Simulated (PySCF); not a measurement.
Gas-phase reaction: 2 CCl2 ⇌ C + CCl4

Computed with PySCF and rigid-rotor harmonic-oscillator thermochemistry at 1 bar. Table values come from the NASA 1993 polynomials. 6-31G* has spherical d functions here. Open shells (unrestricted): C (multiplicity 3); the rest are closed-shell singlets. Spin-orbit splitting is ignored; it lowers the true energy and changes the entropy of C. The table's entry may be an old estimate for CCl2 (not checked at source).

HF/6-31G* gives ΔH°(298 K) = 0.2 kJ.

Q: What does PBE/def2-SVP give, and where does the table lie?

A: PBE/def2-SVP: 212.1 kJ. Table: 143.9 kJ.
